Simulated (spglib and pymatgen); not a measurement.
**ZrMnP in Pnma**

Space group Pnma (No. 62); a = 6.4484 Å, b = 3.6314 Å, c = 7.5877 Å, α = β = γ = 90.00°

| atom | site | symmetry | x | y | z |
|---|---|---|---|---|---|
| Zr | 4c | .m. | 0.0330 | 0.2500 | 0.3239 |
| Mn | 4c | .m. | 0.1348 | 0.2500 | 0.9401 |
| P | 4c | .m. | 0.2349 | 0.7500 | 0.1278 |

In the conventional cell, repeated periodically, the Mn atom at (0.1348, 0.2500, 0.9401) of the first cell is replaced by Sc; no atom relaxes.

Question: Give the symmetry of the changed crystal and its independent sites.

Answer: Monoclinic, point group m (order 2, from 8), Pearson symbol mP12. Geometry alone; nothing is said of energy. Sites in one of the equivalent settings:

Space group Pm (No. 6); a = 6.4484 Å, b = 3.6314 Å, c = 7.5877 Å, α = 90.00°, β = 90.00°, γ = 90.00°

```tsv
atom	site	symmetry	x	y	z
Zr	1a	m	0.0330	0.0000	0.3239
Zr	1b	m	0.9670	0.5000	0.6761
Zr	1b	m	0.4670	0.5000	0.8239
Zr	1a	m	0.5330	0.0000	0.1761
Mn	1b	m	0.8652	0.5000	0.0599
Sc	1a	m	0.1348	0.0000	0.9401
Mn	1a	m	0.6348	0.0000	0.5599
Mn	1b	m	0.3652	0.5000	0.4401
P	1a	m	0.7651	0.0000	0.8723
P	1b	m	0.2349	0.5000	0.1278
P	1b	m	0.7349	0.5000	0.3722
P	1a	m	0.2651	0.0000	0.6278
```

Structure: Materials Project mp-20147, relaxed with DFT. Worked out with spglib and pymatgen to 0.01 Å.
